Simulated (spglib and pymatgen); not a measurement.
# HfAu9: a form to analyse

Space group C2/m (No. 12); a = 9.260 Å, b = 4.083 Å, c = 9.401 Å, α = 90.00°, β = 92.06°, γ = 90.00°

```csv
atom,site,symmetry,x,y,z
Hf,2d,2/m,0.0000,0.5000,0.5000
Au,2a,2/m,0.0000,0.0000,0.0000
Au,4i,m,0.2017,0.5000,0.0987
Au,4i,m,0.2028,0.0000,0.5969
Au,4i,m,0.3999,0.0000,0.2027
Au,4i,m,0.0917,0.0000,0.3023
```

Problem. Which reflections appear in the electron diffraction pattern down [210]?

Solution. one of each Friedel pair, out to 0.85 1/Å (kinematic intensities, thin crystal, no double diffraction; above 0.5 % of the strongest):

```csv
hkl,g (1/Å),d (Å),I (%)
001,0.106,9.395,100
002,0.213,4.697,38
003,0.319,3.132,2.5
004,0.426,2.349,5.6
005,0.532,1.879,2.3
006,0.639,1.566,31
008,0.852,1.174,38
```

Structure: Materials Project mp-1224390, relaxed with DFT. (spglib and pymatgen; tolerance 0.01 Å.)
